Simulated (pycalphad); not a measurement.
# Freezing of Al-Sn alloys with rising Sn

CALPHAD calculation (pycalphad, COST 507 light-alloy database (1999)), 1 atm. These are 1990s assessments: newer ones move some temperatures and phases. Amounts are mole fractions of atoms.

Scheil-Gulliver runs (no diffusion in the solid, steps of 4 K) beside full equilibrium.

```tsv
alloy	liquidus (°C)	Scheil, half solid (°C)	Scheil, 80 % solid (°C)	Scheil, invariant end (°C)	liquid left at that end	equilibrium solidus (°C)
Al-78.47Sn (wt.%)	?	?	at the invariant end	229	?	229
Al-87.03Sn (wt.%)	548	at the invariant end	at the invariant end	229	0.62	229
Al-97.7Sn (wt.%)	376	at the invariant end	at the invariant end	229	0.92	229
```

Problem. Fill in the missing entries.

Solution. 
- Al-78.47Sn (wt.%), liquidus (°C): 578
- Al-78.47Sn (wt.%), Scheil, half solid (°C): 378
- Al-78.47Sn (wt.%), liquid left at that end: 0.46
